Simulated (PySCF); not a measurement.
Gas-phase reaction: 2 InHCl2 + 3 InF + 3 H2 = InF3 + 4 InH2Cl

Computed with PySCF and rigid-rotor harmonic-oscillator thermochemistry at 1 bar. † marks an energy on the PBE0/def2-TZVP geometry and frequencies; other levels use their own. All species are closed-shell singlets. In: scalar-relativistic def2 core potential, no spin-orbit coupling. InHCl2, InH2Cl: computed as isolated molecules; such fragments, hydroxides, amides, oligomers or adducts are transient or little studied in the gas.

PBE/def2-TZVP† gives ΔH°(298 K) = 299 kJ.

Task: What do PBE0/def2-TZVP, PBE0/def2-SVP†, ωB97M-V/def2-TZVP† give?

Result: PBE0/def2-TZVP: 252 kJ; PBE0/def2-SVP†: 237 kJ; ωB97M-V/def2-TZVP†: 239 kJ. For scale, ΔH°(298 K) is 299 kJ at this level, 239 kJ at ωB97M-V/def2-TZVP†, and runs from 201 to 612 kJ over the 18 levels computed.
